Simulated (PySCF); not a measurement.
Gas-phase reaction: BHF2 + 3 H + B ⇌ 2 BH2F

Method: PySCF energies plus ideal-gas RRHO corrections (1 bar). † marks an energy on the PBE0/def2-TZVP geometry and frequencies; other levels use their own. CCSD(T) freezes the core. 6-31G* has spherical d functions here. Open shells (unrestricted): H (multiplicity 2), B (multiplicity 2, electronic degeneracy 6); the rest are closed-shell singlets. Spin-orbit splitting is ignored; it lowers the true energy and changes the entropy of B. BH2F: computed as isolated molecules; such fragments, hydroxides, amides, oligomers or adducts are transient or little studied in the gas. CCSD(T) isn't extrapolated to the basis-set limit; its ΔH°(298 K) is -1064.5 kJ in def2-SVP and -1086.8 kJ in def2-TZVPP. The harmonic model lacks anharmonicity and excited electronic states, which grow with temperature; levels with a mode under 35 cm⁻¹ are left out.

```
level                ΔE electronic, kJ  ΔH°(298 K), kJ  ΔS°(298 K), J/K  ΔG°(1400 K), kJ
-------------------  -----------------  --------------  ---------------  ---------------
CCSD(T)/def2-SVP†                -1120           -1064             -297             -607
CCSD(T)/def2-TZVPP†              -1143           -1087             -297             -629
HF/6-31G*                         -957            -896             -297             -437
M06-2X/def2-TZVP†                -1169           -1113             -297             -655
PBE/def2-TZVP†                   -1154           -1098             -297             -640
PBE0/def2-QZVP†                  -1155           -1099             -297             -641
r2SCAN/def2-TZVP†                -1164           -1108             -297             -650
ωB97M-V/def2-TZVP†               -1169           -1113             -297             -656
ωB97X-V/def2-TZVP†               -1168           -1112             -297             -654
```
ΔH° is lowest at ωB97M-V/def2-TZVP† and highest at HF/6-31G*. No reference value is set beside these.
